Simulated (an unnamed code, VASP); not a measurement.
## SrTiO3 (Tausonite) in two plane-wave programs

Wanted: the spread between two codes on one cell, functional and k mesh. The cell is taken from a series of VASP runs on this material, whose earlier steps may have relaxed, scaled or displaced it; both programs get it as it stands.

Calculated with the unnamed code; plane waves, with VASP 6.6.1 beside it; relaxation of cell and atoms at PBE, DFT+U and zone-centre phonons at PBEsol with D3(BJ), DFT+U.

### 1. Starting point

Symmetry: Pm-3m, No. 221, cubic system. The conventional cell has a = 3.968 Å, b = 3.968 Å, c = 3.968 Å, α = 90.00°, β = 90.00°, γ = 90.00°. Nearest to Sr lie 12 O at 2.81 Å. Nearest to Ti lie 6 O at 1.98 Å. O has 2 Ti at 1.98 Å and 4 Sr at 2.81 Å nearest. Farther neighbours and most contacts between anions are not listed.

As a file:

```xyz
5
Lattice="3.9679 0.0000 0.0000 0.0000 3.9679 0.0000 0.0000 0.0000 3.9679" Properties=species:S:1:pos:R:3 pbc="T T T"
Sr    1.9840    1.9840    1.9840
Ti    0.0000    0.0000    0.0000
O     0.0000    0.0000    1.9840
O     0.0000    1.9840    0.0000
O     1.9840    0.0000    0.0000
```

### 2. VASP: relaxation of cell and atoms, PBE, DFT+U

The relaxed volume is the usual yardstick between codes: its relative difference is about their pressure difference at one cell divided by the bulk modulus.

Lines of VASP's logs that name or quote its potential files are left out.

File INCAR:

```
SYSTEM = SrTiO3
PREC = Accurate
ENCUT = 520
EDIFF = 1E-07
NELM = 100
ISMEAR = 0
SIGMA = 0.03
LREAL = .FALSE.
ALGO = Normal
GGA = PE
NBANDS = 28
ISPIN = 2
MAGMOM = 0 1 0 0 0
LDAU = .TRUE.
LDAUTYPE = 2
LDAUL = -1 2 -1
LDAUU = 0 4 0
LDAUJ = 0 0 0
LDAUPRINT = 1
LASPH = .TRUE.
LMAXMIX = 4
LORBIT = 11
LWAVE = .FALSE.
LCHARG = .FALSE.
KPAR = 4
IBRION = 2
NSW = 50
ISIF = 3
EDIFFG = -0.002
```

File POSCAR:

```
SrTiO3
1.0
    3.9679194010      0.0000000000      0.0000000000
    0.0000000000      3.9679194010      0.0000000000
    0.0000000000      0.0000000000      3.9679194010
Sr Ti O
1 1 3
Direct
    0.5000000000      0.5000000000      0.5000000000
    0.0000000000      0.0000000000      0.0000000000
    0.0000000000      0.0000000000      0.5000000000
    0.0000000000      0.5000000000      0.0000000000
    0.5000000000      0.0000000000      0.0000000000
```

File KPOINTS:

```
Automatic mesh
0
Gamma
6 6 6
0 0 0
```

Potentials, in the order of the species: Sr_sv, Ti_sv and O (PBE family, release 64).

Started as:

```
$ mpirun -np 4 vasp_std
```

Numbers of over 12 decimals in the logs are rounded to 6 here.

What it wrote:

```text
[banner, memory and clock lines left out]
running    4 mpi-ranks, on    1 nodes
 distrk:  each k-point on    1 cores,    4 groups
 distr:  one band on    1 cores,    1 groups

 POSCAR found type information on POSCAR SrTiO
 POSCAR found :  3 types and       5 ions
 LDA part: xc-table for (Slater+PW92), standard interpolation
 POSCAR, INCAR and KPOINTS ok, starting setup
 FFT: planning ... GRIDC
 FFT: planning ... GRID_SOFT
 FFT: planning ... GRID
 WAVECAR not read
 entering main loop
       N       E                     dE             d eps       ncg     rms          rms(c)
DAV:   1     0.426142927288E+03    0.42614E+03   -0.20208E+04  2240   0.151E+03
DAV:   2    -0.624481173956E+01   -0.43239E+03   -0.41402E+03  2644   0.427E+02
DAV:   3    -0.465121677151E+02   -0.40267E+02   -0.39919E+02  2648   0.133E+02
DAV:   4    -0.486386684077E+02   -0.21265E+01   -0.21201E+01  3756   0.261E+01
DAV:   5    -0.486907106177E+02   -0.52042E-01   -0.52022E-01  3032   0.316E+00    0.260E+01
DAV:   6    -0.371933465778E+02    0.11497E+02   -0.55567E+01  3256   0.642E+01    0.137E+01
DAV:   7    -0.374341876356E+02   -0.24084E+00   -0.63096E+00  2824   0.149E+01    0.971E+00
DAV:   8    -0.374793744557E+02   -0.45187E-01   -0.16230E+00  2744   0.115E+01    0.305E+00
DAV:   9    -0.374226292776E+02    0.56745E-01   -0.26365E-01  2680   0.506E+00    0.112E+00
DAV:  10    -0.374161335993E+02    0.64957E-02   -0.89206E-02  2724   0.183E+00    0.713E-01
DAV:  11    -0.374137551168E+02    0.23785E-02   -0.16977E-02  2948   0.133E+00    0.199E-01
DAV:  12    -0.374135712888E+02    0.18383E-03   -0.15280E-03  2660   0.290E-01    0.102E-01
DAV:  13    -0.374135526513E+02    0.18638E-04   -0.23335E-04  2944   0.154E-01    0.715E-02
DAV:  14    -0.374135694168E+02   -0.16765E-04   -0.90757E-05  3060   0.642E-02    0.255E-02
DAV:  15    -0.374135722242E+02   -0.28074E-05   -0.12749E-05  2980   0.237E-02    0.110E-02
DAV:  16    -0.374135724131E+02   -0.18889E-06   -0.26777E-06  2976   0.115E-02    0.590E-03
DAV:  17    -0.374135724695E+02   -0.56412E-07   -0.48445E-07  2496   0.602E-03
   1 F= -.37413572E+02 E0= -.37413572E+02  d E =-.374136E+02  mag=    -0.0000
 curvature:   0.00 expect dE= 0.000E+00 dE for cont linesearch  0.000E+00
 trial: gam= 0.00000 g(F)=  0.000E+00 g(S)=  0.111E-05 ort = 0.000E+00 (trialstep = 0.100E+01)
 search vector abs. value=  0.111E-05
 reached required accuracy - stopping structural energy minimisation
```

OUTCAR, selected parts (step 2):

```text
ion  position               nearest neighbor table
   1  0.500  0.500  0.500-   3 2.81   4 2.81   5 2.81   4 2.81   5 2.81   3 2.81   5 2.81   5 2.81
                             3 2.81   4 2.81   4 2.81   3 2.81   2 3.44   2 3.44   2 3.44   2 3.44
   2  0.000  0.000  0.000-   3 1.98   4 1.98   5 1.98   3 1.98   4 1.98   5 1.98   1 3.44   1 3.44
                             1 3.44   1 3.44   1 3.44   1 3.44   1 3.44   1 3.44
   3  0.000  0.000  0.500-   2 1.98   2 1.98   1 2.81   1 2.81   1 2.81   1 2.81
   4  0.000  0.500  0.000-   2 1.98   2 1.98   1 2.81   1 2.81   1 2.81   1 2.81
   5  0.500  0.000  0.000-   2 1.98   2 1.98   1 2.81   1 2.81   1 2.81   1 2.81

  LATTYP: Found a simple cubic cell.
 ALAT       =     3.9679194010

 Subroutine GETGRP returns: Found 48 space group operations
 (whereof 48 operations were pure point group operations)

The static configuration has the point symmetry O_h .

 Found     20 irreducible k-points:

   k-points           NKPTS =     20   k-points in BZ     NKDIM =     20   number of bands    NBANDS=     28

   dimension x,y,z NGX =    30 NGY =   30 NGZ =   30
   dimension x,y,z NGXF=    60 NGYF=   60 NGZF=   60

   ENCUT  =  520.0 eV  38.22 Ry    6.18 a.u.   7.38  7.38  7.38*2*pi/ulx,y,z

   NELECT =      40.0000    total number of electrons

 k-points in reciprocal lattice and weights: Automatic mesh
   0.00000000  0.00000000  0.00000000       0.005
   0.16666667  0.00000000  0.00000000       0.028
   0.33333333  0.00000000  0.00000000       0.028
   0.50000000  0.00000000  0.00000000       0.014
   0.16666667  0.16666667  0.00000000       0.056
   0.33333333  0.16666667  0.00000000       0.111
   0.50000000  0.16666667  0.00000000       0.056
   0.33333333  0.33333333  0.00000000       0.056
   0.50000000  0.33333333  0.00000000       0.056
[...]
0.50000000  0.50000000  0.33333333       0.028
   0.50000000  0.50000000  0.50000000       0.005

atom =   2  type =  2  l = 2

 onsite density matrix

spin component  1

  0.1014 -0.0000 -0.0000 -0.0000 -0.0000
 -0.0000  0.1014  0.0000 -0.0000  0.0000
 -0.0000  0.0000  0.2441  0.0000  0.0000
 -0.0000 -0.0000  0.0000  0.1014  0.0000
 -0.0000  0.0000  0.0000  0.0000  0.2441

spin component  2

 occupancies and eigenvectors

  o =  0.1014  v =  0.0000  0.8176 -0.0000  0.5758 -0.0000  0.0000  0.0000  0.0000  0.0000  0.0000      0.0000  0.0000  0.0000  0.0000  0.0000  0.0000  0.0000  0.0000  0.0000  0.0000
  o =  0.1014  v =  0.0000 -0.5758  0.0000  0.8176 -0.0000  0.0000  0.0000  0.0000  0.0000  0.0000      0.0000  0.0000  0.0000  0.0000  0.0000  0.0000  0.0000  0.0000  0.0000  0.0000
  o =  0.1014  v =  1.0000  0.0000  0.0000  0.0000  0.0000  0.0000  0.0000  0.0000  0.0000  0.0000      0.0000  0.0000  0.0000  0.0000  0.0000  0.0000  0.0000  0.0000  0.0000  0.0000
  o =  0.1014  v =  0.0000  0.0000  0.0000  0.0000  0.0000  0.0000  0.9933  0.0000  0.1159  0.0000      0.0000  0.0000  0.0000  0.0000  0.0000  0.0000  0.0000  0.0000  0.0000  0.0000
  o =  0.1014  v =  0.0000  0.0000  0.0000  0.0000  0.0000  0.0000  0.1159 -0.0000 -0.9933 -0.0000      0.0000  0.0000  0.0000  0.0000  0.0000  0.0000  0.0000  0.0000  0.0000  0.0000
  o =  0.1014  v =  0.0000  0.0000  0.0000  0.0000  0.0000  1.0000  0.0000  0.0000  0.0000  0.0000      0.0000  0.0000  0.0000  0.0000  0.0000  0.0000  0.0000  0.0000  0.0000  0.0000
  o =  0.2441  v =  0.0000  0.0000  1.0000  0.0000 -0.0090  0.0000  0.0000  0.0000  0.0000  0.0000      0.0000  0.0000  0.0000  0.0000  0.0000  0.0000  0.0000  0.0000  0.0000  0.0000
  o =  0.2441  v =  0.0000  0.0000 -0.0090 -0.0000 -1.0000  0.0000  0.0000  0.0000  0.0000  0.0000      0.0000  0.0000  0.0000  0.0000  0.0000  0.0000  0.0000  0.0000  0.0000  0.0000
  o =  0.2441  v =  0.0000  0.0000  0.0000  0.0000  0.0000  0.0000  0.0000  1.0000  0.0000  0.0048      0.0000  0.0000  0.0000  0.0000  0.0000  0.0000  0.0000  0.0000  0.0000  0.0000
  o =  0.2441  v =  0.0000  0.0000  0.0000  0.0000  0.0000  0.0000  0.0000  0.0048  0.0000 -1.0000      0.0000  0.0000  0.0000  0.0000  0.0000  0.0000  0.0000  0.0000  0.0000  0.0000

 average (electrostatic) potential at core
       1 -34.9806       2 -78.0379       3 -69.6633       4 -69.6633       5 -69.6633

 E-fermi :   4.0492

 spin component 1
 k-point     1 :       0.0000    0.0000    0.0000
  band No.  band energies     occupation
    ...
     16       2.8109      1.00000
     17       2.8109      1.00000
     18       3.4784      1.00000
     19       3.4784      1.00000
     20       3.4784      1.00000
     21       6.1872      0.00000
     22       6.1872      0.00000
     23       6.1872      0.00000
     24       7.9217      0.00000
     25       7.9217      0.00000
    ...

 k-point     2 :       0.1667    0.0000    0.0000
  band No.  band energies     occupation
    ...
     16       2.5243      1.00000
     17       2.5969      1.00000
     18       2.7877      1.00000
     19       3.3458      1.00000
     20       3.3458      1.00000
     21       6.2296      0.00000
     22       6.6797      0.00000
     23       6.6797      0.00000
     24       7.9242      0.00000
     25       8.5922      0.00000
    ...

 k-point     3 :       0.3333    0.0000    0.0000
  band No.  band energies     occupation
    ...
     16       2.0129      1.00000
     17       2.0129      1.00000
     18       2.2216      1.00000
     19       3.1805      1.00000
     20       3.1805      1.00000
     21       6.3180      0.00000
     22       7.5227      0.00000
     23       7.5227      0.00000
     24       7.9282      0.00000
     25       9.5264      0.00000
    ...

 k-point     4 :       0.5000    0.0000    0.0000
  band No.  band energies     occupation
    ...
     16       1.7740      1.00000
     17       1.7740      1.00000
     18       2.0538      1.00000
     19       3.1153      1.00000
     20       3.1153      1.00000
     21       6.3641      0.00000
     22       7.9135      0.00000
     23       7.9135      0.00000
     24       7.9300      0.00000
     25       9.9080      0.00000
    ...

 k-point     5 :       0.1667    0.1667    0.0000
  band No.  band energies     occupation
    ...
     16       2.3128      1.00000
     17       2.6155      1.00000
     18       2.7833      1.00000
     19       3.0903      1.00000
     20       3.1440      1.00000
     21       6.6540      0.00000
     22       6.7605      0.00000
     23       6.9456      0.00000
     24       8.2473      0.00000
     25       8.9970      0.00000
    ...

 k-point     6 :       0.3333    0.1667    0.0000
  band No.  band energies     occupation
    ...
     16       1.8792      1.00000
     17       2.1115      1.00000
     18       2.7171      1.00000
     19       2.8958      1.00000
     20       2.9900      1.00000
     21       6.7641      0.00000
     22       7.5353      0.00000
     23       7.5944      0.00000
     24       8.3486      0.00000
     25       9.9054      0.00000
    ...

  Total        0.0061911      0.0061911      0.0061911     -0.0000000     -0.0000000      0.0000000
  in kB        0.1587774      0.1587774      0.1587774     -0.0000000     -0.0000000      0.0000000
  external PRESSURE =       0.1587774 kB  Pullay stress =       0.0000000 kB

  energy-cutoff  :      520.00
  volume of cell :       62.47
      direct lattice vectors                 reciprocal lattice vectors
     3.967919401  0.000000000  0.000000000     0.252021248  0.000000000  0.000000000
     0.000000000  3.967919401  0.000000000     0.000000000  0.252021248  0.000000000
     0.000000000  0.000000000  3.967919401     0.000000000  0.000000000  0.252021248

 POSITION                                       TOTAL-FORCE (eV/Angst)
 -----------------------------------------------------------------------------------
      1.98396      1.98396      1.98396         0.000000      0.000000      0.000000
      0.00000      0.00000      0.00000         0.000000      0.000000      0.000000
      0.00000      0.00000      1.98396         0.000000      0.000000      0.000000
      0.00000      1.98396      0.00000         0.000000      0.000000      0.000000
      1.98396      0.00000      0.00000         0.000000      0.000000      0.000000
 -----------------------------------------------------------------------------------
    total drift:                                0.000000     -0.000000      0.000000

  FREE ENERGIE OF THE ION-ELECTRON SYSTEM (eV)
  ---------------------------------------------------
  free  energy   TOTEN  =       -37.4135724695 eV

  energy  without entropy=      -37.4135724695  energy(sigma->0) =      -37.41357247

 reached required accuracy - stopping structural energy minimisation

 total charge
# of ion       s       p       d       tot
------------------------------------------
    1        1.997   5.789   0.186   7.972
    2        2.226   6.301   1.559  10.086
    3        1.561   3.488   0.000   5.049
    4        1.561   3.488   0.000   5.049
    5        1.561   3.488   0.000   5.049
--------------------------------------------------
tot          8.906  22.554   1.745  33.205

 magnetization (x)
# of ion       s       p       d       tot
------------------------------------------
    1       -0.000   0.000  -0.000  -0.000
    2        0.000  -0.000  -0.000  -0.000
    3        0.000   0.000   0.000   0.000
    4        0.000   0.000   0.000   0.000
    5        0.000   0.000   0.000   0.000
--------------------------------------------------
tot          0.000   0.000  -0.000   0.000

[... 2 further parts left out ...]
```

CONTCAR:

```
SrTiO3
   1.00000000000000
     3.9679194010000001    0.0000000000000000    0.0000000000000000
     0.0000000000000000    3.9679194010000001    0.0000000000000000
     0.0000000000000000    0.0000000000000000    3.9679194010000001
  Sr              Ti              O
     1     1     3
Direct
     0.5000000000000000    0.5000000000000000    0.5000000000000000
     0.0000000000000000    0.0000000000000000    0.0000000000000000
     0.0000000000000000    0.0000000000000000    0.5000000000000000
     0.0000000000000000    0.5000000000000000    0.0000000000000000
     0.5000000000000000    0.0000000000000000    0.0000000000000000
```

(Continued in part 2 of 2.)

[Lines on the potential files, build, host, timing and source positions are cut from VASP's logs without a mark.]

[Logs are printed without paths, hosts, clocks, repeated set-up lines and the standing remarks that a program may print on its own settings, such as how far it seeks lower states.]

[Hosts, paths, dates, database ids (printed as entryN), source tags and the programs' standing remarks are cut or masked in the printed files.]
